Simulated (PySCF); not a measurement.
Gas-phase reaction: SnCl₂ + SnH₄ + 2 Cl = 2 SnH₂Cl₂

Computed with PySCF and rigid-rotor harmonic-oscillator thermochemistry at 1 bar. † marks an energy on the PBE0/def2-TZVP geometry and frequencies; other levels use their own. MP2 and CCSD(T) freeze the core. Open shells (unrestricted): Cl (multiplicity 2); the rest are closed-shell singlets. Spin-orbit splitting is ignored; it lowers the true energy and changes the entropy of Cl. Sn: scalar-relativistic def2 core potential, no spin-orbit coupling. SnH₂Cl₂: computed as isolated molecules; such fragments, hydroxides, amides, oligomers or adducts are transient or little studied in the gas. MP2 isn't extrapolated to the basis-set limit. CCSD(T) isn't extrapolated to the basis-set limit.

```csv
level,"ΔH°(298 K), kJ"
BLYP/def2-TZVP†,-472
CCSD(T)/def2-TZVPP†,-528
MP2/def2-SVP†,?
PBE0/def2-QZVP†,-544
PBE0/def2-TZVP,?
ωB97M-V/def2-TZVP†,?
```

**Question.** Some entries are withheld; supply them.

**Answer.** 
- MP2/def2-SVP†, ΔH°(298 K), kJ: -530
- PBE0/def2-TZVP, ΔH°(298 K), kJ: -543
- ωB97M-V/def2-TZVP†, ΔH°(298 K), kJ: -555
